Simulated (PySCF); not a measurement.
Gas-phase reaction: CHF + C₂HF → CF₂ + C₂H₂ (acetylene)

Computed with PySCF (xtb for GFN2) and rigid-rotor harmonic-oscillator thermochemistry at 1 bar. † marks an energy on the PBE0/def2-TZVP geometry and frequencies; other levels use their own. CCSD(T) freezes the core. 6-31G* has spherical d functions here. All species are closed-shell singlets. B3LYP is the form with VWN-RPA correlation. CHF: computed as isolated molecules; such fragments, hydroxides, amides, oligomers or adducts are transient or little studied in the gas. CCSD(T) isn't extrapolated to the basis-set limit.

| level | ΔH°(298 K), kJ |
|---|---|
| B3LYP/6-31G* | ? |
| B3LYP/def2-TZVP† | -210 |
| CCSD(T)/def2-TZVPP† | ? |
| GFN2-xTB | ? |
| HF/6-31G* | -209 |
| HF/def2-TZVP† | -209 |
| M06-2X/def2-TZVP† | -210 |
| r2SCAN/def2-TZVP† | -222 |
| ωB97M-V/def2-TZVP† | ? |

Task: Complete the blanks.

Result: 
- B3LYP/6-31G*, ΔH°(298 K), kJ: -205
- CCSD(T)/def2-TZVPP†, ΔH°(298 K), kJ: -218
- GFN2-xTB, ΔH°(298 K), kJ: -99
- ωB97M-V/def2-TZVP†, ΔH°(298 K), kJ: -218
